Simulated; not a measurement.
# Unnamed-code run on MnCo (Pm-3m, 2 atoms in the cell): self-consistent single point

Level of theory: PBEsol, default PAW files made with PBE (plane waves; the unnamed code).

Input:

Input for the unnamed code:
```yaml
crystal:
  lattice:
    - [2.83191600, 0.00000000, 0.00000000]
    - [0.00000000, 2.83191600, 0.00000000]
    - [0.00000000, 0.00000000, 2.83191600]
  atoms:
    - { symbol: Mn, position: [0.00000000, 0.00000000, 0.00000000], spin: 4.0 }
    - { symbol: Co, position: [0.50000000, 0.50000000, 0.50000000], spin: 3.0 }
kpoints:
  mp_grid: { grid: [9, 9, 9], shift: [0.5, 0.5, 0.5] }
hamiltonian:
  xc: pbesol
  pseudopotentials: { kind: paw }
magnetization:
  spin_polarized: true
scf:
  occupations: { method: methfessel_paxton, width: 0.01 Ry }
output:
  forces: true
  eigenvalues: true
  stress: true
```

Log, with long lists cut:

```
WARN basis.ecutwfc = 420 eV, the default
WARN dft: RAYON_NUM_THREADS=1 ignored (pool sized by the plan → 1); use --threads N
Pseudopotentials: kind: paw
Pseudopotential: Mn, paw, valence charge 15
Pseudopotential: Co, paw, valence charge 17
Crystal: 2 atoms, lattice volume = 22.711 Å³
Basis set: ecut = 420 eV, 461 PW (Γ), exchange–correlation on 40×40×40 points (8 copies of the dense FFT grid, shifted against one another)
Bands: 24, of which v1, the nominal top of the filled ones, is band 16 counted from 1 (15 counted from 0)
Symmetry: 48 space group operations
Space group: Pm-3m (ITA 221), of the structure as read, at distance tolerance 2.8e-5 Å
Magnetic group: BNS 221.92 (UNI 1594), of the structure as read, at distance tolerance 2.8e-5 Å
k-points: 35 of 729
PAW frozen core: Mn, regenerated for the run's functional, and the local potential with it
PAW frozen core: Co, regenerated for the run's functional, and the local potential with it
Initial density: superposition of atomic densities (chi_scale 0.1, normalization cell)
Starting moments: Σ|m| = 7 μB on 2 of 2 sites
Initial wavefunctions: pseudopotential atomic-orbital guess
Eigensolver: davidson
Functional: x = pbesol(κ = 0.804, μ = 0.12345679012345678), c = pbesol(β = 0.046)
SCF iter   1: F=—  HF=-8962.642956 eV  |F-HF|=—  |Δ(HF+E_count)|=         —  Δρ=2.31e-1 (↑2.31e-1 ↓9.99e-2)  dr2=3.70e0  dr2_m=5.32e0  M=3.884 μB ∫|m|=3.923 μB  β_m=0.30  ethr=3.10e-3  ⟨swp⟩=4.6  Hψ=6075  notcnv=0
Mixer restart at iter 1: flushing history
all-band conjugate gradients solve this SCF's bands
preconditioner: auto → none
SCF iter   2: F=—  HF=-8960.806007 eV  |F-HF|=—  |Δ(HF+E_count)|=    1.84e0  Δρ=1.23e-1 (↑1.23e-1 ↓9.48e-2)  dr2=3.93e-1  dr2_m=2.40e0  M=3.954 μB ∫|m|=4.014 μB  β_m=0.48  ethr=3.10e-3  ⟨swp⟩=2.6  Hψ=3362  notcnv=0  defer=147
SCF iter   3: F=—  HF=-8961.513004 eV  |F-HF|=—  |Δ(HF+E_count)|=   7.07e-1  Δρ=6.74e-2 (↑6.74e-2 ↓1.83e-2)  dr2=5.19e-1  dr2_m=3.15e-1  M=3.965 μB ∫|m|=4.059 μB  β_m=0.52  ethr=1.23e-3  ⟨swp⟩=2.3  Hψ=2838  notcnv=0  defer=147
SCF iter   4: F=—  HF=-8961.733658 eV  |F-HF|=—  |Δ(HF+E_count)|=   2.21e-1  Δρ=6.45e-2 (↑3.51e-2 ↓6.45e-2)  dr2=1.62e0  dr2_m=4.75e-2  M=3.998 μB ∫|m|=4.089 μB  β_m=0.39  ethr=1.23e-3  ⟨swp⟩=2.8  Hψ=3844  notcnv=0  defer=148
SCF iter   5: F=—  HF=-8961.663044 eV  |F-HF|=—  |Δ(HF+E_count)|=   7.06e-2  Δρ=1.86e-2 (↑1.86e-2 ↓1.70e-2)  dr2=5.42e-2  dr2_m=4.66e-2  M=4.008 μB ∫|m|=4.122 μB  β_m=0.52  ethr=1.23e-3  ⟨swp⟩=2.6  Hψ=3170  notcnv=0  defer=152
SCF iter   6: F=—  HF=-8961.684375 eV  |F-HF|=—  |Δ(HF+E_count)|=   2.13e-2  Δρ=4.60e-3 (↑1.97e-3 ↓4.60e-3)  dr2=2.56e-3  dr2_m=1.91e-3  M=4.004 μB ∫|m|=4.118 μB  β_m=0.66  ethr=1.69e-4  ⟨swp⟩=2.1  Hψ=3246  notcnv=0  defer=153
SCF iter   7: F=—  HF=-8961.684281 eV  |F-HF|=—  |Δ(HF+E_count)|=   9.50e-5  Δρ=2.08e-3 (↑1.71e-3 ↓2.08e-3)  dr2=9.04e-4  dr2_m=3.53e-4  M=4.004 μB ∫|m|=4.119 μB  β_m=0.68  ethr=8.00e-6  ⟨swp⟩=2.0  Hψ=2501  notcnv=0  defer=153
SCF iter   8: F=—  HF=-8961.684650 eV  |F-HF|=—  |Δ(HF+E_count)|=   3.69e-4  Δρ=4.59e-4 (↑4.59e-4 ↓4.28e-4)  dr2=7.56e-5  dr2_m=4.42e-6  M=4.004 μB ∫|m|=4.120 μB  β_m=0.84  ethr=2.83e-6  ⟨swp⟩=2.1  Hψ=2197  notcnv=0  defer=153
SCF iter   9: F=—  HF=-8961.675408 eV  |F-HF|=—  |Δ(HF+E_count)|=         —  Δρ=6.18e-4 (↑6.18e-4 ↓2.15e-4)  dr2=4.44e-5  dr2_m=2.45e-5  M=4.001 μB ∫|m|=4.117 μB  β_m=0.84  ethr=2.36e-7  ⟨swp⟩=2.0  Hψ=2713  notcnv=0  defer=153
Mixer restart at iter 9: flushing history
iteration 9: the input's own smearing fills from here on; a Gaussian of 0.13605693122994 eV has filled iterations ahead of it
SCF iter  10: F=—  HF=-8961.675454 eV  |F-HF|=—  |Δ(HF+E_count)|=   4.56e-5  S|Δr|=    0.00e0  Δρ=6.84e-4 (↑6.84e-4 ↓5.86e-4)  dr2=1.76e-4  dr2_m=1.64e-5  M=4.002 μB ∫|m|=4.118 μB  β_m=0.51  ethr=1.39e-7  ⟨swp⟩=2.0  Hψ=2652  notcnv=0  defer=153  recentre
SCF iter  11: F=—  HF=-8961.675418 eV  |F-HF|=—  |Δ(HF+E_count)|=   3.59e-5  S|Δr|=    0.00e0  Δρ=4.56e-4 (↑4.56e-4 ↓1.77e-4)  dr2=4.81e-5  dr2_m=5.74e-6  M=4.001 μB ∫|m|=4.117 μB  β_m=0.55  ethr=1.39e-7  ⟨swp⟩=2.0  Hψ=2683  notcnv=0  defer=153
SCF iter  12: F=—  HF=-8961.675463 eV  |F-HF|=—  |Δ(HF+E_count)|=   4.46e-5  S|Δr|=    0.00e0  Δρ=1.37e-3 (↑7.37e-4 ↓1.37e-3)  dr2=8.94e-4  dr2_m=2.37e-5  M=4.001 μB ∫|m|=4.117 μB  β_m=0.20  ethr=1.39e-7  ⟨swp⟩=2.1  Hψ=2235  notcnv=0  defer=153  recentre
SCF iter  13: F=—  HF=-8961.675412 eV  |F-HF|=—  |Δ(HF+E_count)|=   5.06e-5  S|Δr|=    0.00e0  Δρ=1.12e-4 (↑1.12e-4 ↓9.30e-5)  dr2=1.38e-7  dr2_m=2.13e-6  M=4.001 μB ∫|m|=4.117 μB  β_m=0.65  ethr=1.39e-7  ⟨swp⟩=2.1  Hψ=2018  notcnv=0  defer=153
SCF iter  14: F=—  HF=-8961.675413 eV  |F-HF|=—  |Δ(HF+E_count)|=   7.40e-7  S|Δr|=    0.00e0  Δρ=1.63e-5 (↑1.63e-5 ↓1.40e-5)  dr2=1.78e-8  dr2_m=4.20e-8  M=4.001 μB ∫|m|=4.117 μB  β_m=0.82  ethr=3.13e-10  ⟨swp⟩=8.3  Hψ=7511  notcnv=0
SCF iter  15: F=-8961.675413 eV  HF=-8961.675413 eV  |F-HF|=2.09e-8  |Δ(HF+E_count)|=   1.86e-8  S|Δr|=    0.00e0  Δρ=9.11e-6 (↑2.97e-6 ↓9.11e-6)  dr2=2.50e-8  dr2_m=2.53e-9  M=4.001 μB ∫|m|=4.117 μB  ethr=5.56e-11  ⟨swp⟩=3.0  Hψ=4175  notcnv=0
SCF 1 converged in 15 iterations: F = -8961.675413 eV  dr2 = 2.50e-8
Stability not checked (fill_not_monotonic)
SCF converged after 15 iterations
Magnetization: 4.0009 μB (18.0004 up, 13.9996 down)
Absolute magnetization: 4.1180 μB (∫|ρ↑−ρ↓|, with the PAW one-centre terms)
Spin contamination: 0.0758 ħ² per cell (⟨S²⟩ above its minimum at these occupations)
Per-site moments (μB) at R_I (Å): [(2.686219863372395, 1.0116608689207403), (1.276743165719729, 1.0116608689207403)]
Free energy (F): -8961.675413 eV
Harris-Foulkes:  -8961.675413 eV  (|F-HF|=2.09e-8)
Internal energy: -8961.674257 eV  (E = F + TS)
E sigma→0 (E₀):  -8961.675124 eV
Entropy (-TS):   -0.001156 eV (-0.578 meV/atom)
Fermi energy:    18.286488 eV
--- Per-component energies (eV) ---
  E_band       = -431.696107
  E_kinetic    = 759.540037
  E_local      = -4541.798972  (includes V_loc(G=0)·N_el)
  E_nonlocal   = 698.485461
  E_hartree    = 1893.196622
  E_xc         = -271.484269
  E_vxc        = -350.747205  (∫ρ·V_xc dr)
  E_paw        = -2752.426455  (= ΣΔE_a)
  E_vpaw       = -783.562852  (= ΣTr[D̂ρ^β])
  E_aug_tail   = 0.000157  (compensation charges beyond the density's cutoff)
  E_ewald      = -4747.544908
  E_core_change = 0.358070  (= ΣΔE_core)
  E_smearing   = -0.001156  (= −TS)
  E_closure    = 0.000000  (closes the sum)
  Σ components = -8961.675413   (vs F -8961.675413, Δ=0.00e0)
--- Forces (eV/Å), atoms counted from 1 ---
  atom   1  Mn    -0.00000000     0.00000000    -0.00000000
  atom   2  Co     0.00000000     0.00000000     0.00000000
  max |Σ_I F_I| component: 5.54e-29 eV/Å
--- Stress (GPa, compression-positive) ---
       -5.122541      -0.000000      -0.000000
        0.000000      -5.122541       0.000000
        0.000000       0.000000      -5.122541
  P = ⅓ Tr σ = -5.1225 GPa (-51.225 kbar)
  The stress holds the Pulay correction. Without it, at fixed plane waves, as pw.x and ABINIT print it: P = -5.2476 GPa
--- Band table (eV; the first three rows and the last of 70) ---
  k-point 0 ↑: bands = ["-77.0935", "-61.7911", "-40.4774", "-40.4774", "-40.4770", "-30.6021", "-30.6010", "-30.6010", "9.7549", "13.4686", "13.4686", "16.0100", "16.0100", "16.1703", "17.2777", "17.2777", "18.2987", "18.5491", "18.5491", [...]
  k-point 1 ↑: bands = ["-77.0927", "-61.7890", "-40.4862", "-40.4763", "-40.4762", "-30.6259", "-30.6003", "-30.5998", "10.2556", "13.6766", "13.6817", "15.9354", "15.9903", "16.3782", "17.0703", "17.3756", "17.8031", "18.1360", "18.5212", [...]
  k-point 2 ↑: bands = ["-77.0915", "-61.7859", "-40.4998", "-40.4747", "-40.4747", "-30.6631", "-30.5981", "-30.5980", "11.1910", "13.9567", "14.0847", "15.9375", "15.9609", "16.6548", "16.7071", "17.2280", "17.5444", "17.5485", "18.2965", [...]
  k-point 34 ↓: bands = ["-75.5197", "-58.7382", "-38.9881", "-38.9881", "-38.9881", "-27.7341", "-27.7341", "-27.7341", "15.9258", "15.9258", "15.9258", "16.5799", "16.5799", "16.5799", "19.0700", "19.0700", "21.1087", "21.1087", "27.4795", [...]
```

The run converged in 15 iterations.

The starting cell was generated: these elements placed on a structure prototype, without a prior relaxation; it need not be a known phase or ordering of this composition. The magnetic order is the one reached from the typed start; others were not searched systematically. With a pressure of about -5 GPa the cell is away from its equilibrium volume at this level. The unnamed code's pressure includes its estimate of the finite-basis (Pulay) stress.
